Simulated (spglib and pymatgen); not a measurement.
An unreduced description of a crystal follows.

```yaml
crystal:
  lattice:
    - [3.25983, 3.75258, -4.26642]
    - [0.46235, -1.00537, 4.49787]
    - [0.33501, -8.50263, 2.83516]
  atoms:
    - { symbol: F, position: [0.07311, 0.82620, 0.22434] }
    - { symbol: F, position: [0.24135, 0.24444, 0.47434] }
    - { symbol: F, position: [0.99135, 0.66268, 0.72434] }
    - { symbol: F, position: [0.32311, 0.24444, 0.97434] }
    - { symbol: O, position: [0.59953, 0.87904, 0.72434] }
    - { symbol: O, position: [0.84953, 0.24444, 0.47434] }
    - { symbol: O, position: [0.46493, 0.60984, 0.22434] }
    - { symbol: O, position: [0.71493, 0.24444, 0.97434] }
    - { symbol: V, position: [0.56198, 0.24444, 0.47434] }
    - { symbol: V, position: [0.31198, 0.30394, 0.72434] }
    - { symbol: V, position: [0.00248, 0.24444, 0.97434] }
    - { symbol: V, position: [0.75248, 0.18494, 0.22434] }
```

Q: Find the space group, the conventional cell and the occupied Wyckoff positions.

A: Tetragonal, point group 422, Pearson symbol tP12; the primitive cell holds 12 atoms. Sites, in one of the equivalent choices of origin:

Space group P4₁2₁2 (No. 92); a = b = 4.632 Å, c = 6.127 Å, α = β = γ = 90.00°

| atom | site | symmetry | x | y | z |
|---|---|---|---|---|---|
| V | 4a | ..2 | 0.4703 | 0.4703 | 0.0000 |
| O | 4a | ..2 | 0.1827 | 0.1827 | 0.0000 |
| F | 4a | ..2 | 0.2091 | 0.2091 | 0.5000 |

Coordinates from mp-754589 of the Materials Project (computed, not measured). (spglib and pymatgen; tolerance 0.01 Å.)
